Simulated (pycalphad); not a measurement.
Computed with pycalphad from the COST 507 light-alloy database (1999), at 1 atm. These are 1990s assessments: newer ones move some temperatures and phases.

# Al-10.41Sn-14.22Zn (wt.%): equilibrium cooling sequence

| T (K) | phases above | phases below |
|---|---|---|
| 892.7 | LIQUID | FCC_A1 + LIQUID |
| 485.6 | FCC_A1 + LIQUID | FCC_A1 + HCP_ZN + LIQUID |
| 470.6 | FCC_A1 + HCP_ZN + LIQUID | BCT_A5 + FCC_A1 + HCP_ZN |

Changes were sought between steps of 40 K, so a narrower field can be missed.

FCC_A1 is fcc; HCP_ZN is hcp (Zn); BCT_A5 is bct (Sn).
